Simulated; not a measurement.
**Convergence series on BN (F-43m, 2 atoms in the cell)**

```yaml
crystal:
  lattice:
    - [0.00000, 1.84854, 1.84854]
    - [1.84854, 0.00000, 1.84854]
    - [1.84854, 1.84854, 0.00000]
  atoms:
    - { symbol: B, position: [0.00000, 0.00000, 0.00000] }
    - { symbol: N, position: [0.75000, 0.75000, 0.75000] }
```

Computed with PBEsol, harder PAW files (source: dft) made with PBE (plane waves).

The starting cell comes from a database of computed structures (which also holds hypothetical and non-ambient phases and stackings), without a prior relaxation at this level. Its lattice was rescaled by a random factor within 2.5 % of one. In the base run, with a pressure of about -25 GPa the cell is away from its equilibrium volume at this level. The program's pressure includes its estimate of the finite-basis (Pulay) stress.

Held fixed: kpoints.mp_grid.grid = 8 8 8; hamiltonian.xc = pbesol; hamiltonian.pseudopotentials = {kind: paw, source: dft}; scf.occupations.method = fixed.

ΔF is the free energy per atom less that of the last row (1740 eV).

The first pressure column holds the program's estimate of the finite-basis (Pulay) stress, which hides part of the cutoff error; the other is without it.

| basis.ecutwfc | ΔF (meV/atom) | pressure (GPa) | gap on the mesh (eV) | pressure at a fixed set of plane waves (GPa) | plane waves |
|---|---|---|---|---|---|
| 350 eV | 1208.3 | -27.40 | 3.773 | -108.90 | 169 |
| 435 eV | 387.8 | -20.19 | 4.119 | -62.13 | 259 |
| 520 eV | 110.2 | -24.65 | 4.184 | -39.00 | 331 |
| 610 eV | 25.3 | -24.89 | 4.198 | -29.45 | 411 |
| 695 eV | 5.7 | -25.22 | 4.209 | -26.41 | 531 |
| 785 eV | 1.22 | -25.18 | 4.208 | -25.42 | 609 |
| 870 eV | 0.54 | -25.16 | 4.209 | -25.19 | 725 |
| 1000 eV | 0.41 | -25.16 | 4.208 | -25.18 | 893 |
| 1130 eV | 0.23 | -25.16 | 4.209 | -25.19 | 1067 |
| 1305 eV | 0.07 | -25.17 | 4.209 | -25.18 | 1363 |
| 1520 eV | 0.02 | -25.17 | 4.209 | -25.18 | 1687 |
| 1740 eV | 0.00 | -25.17 | 4.209 | -25.17 | 2085 |

Energy within 2 meV/atom of the last row: from basis.ecutwfc = 785 eV on; the one before it is off by 5.7 meV/atom.

The gap is read on the k-point mesh of the run and can differ from the gap over the whole zone at this level.

Keys are those of the program.
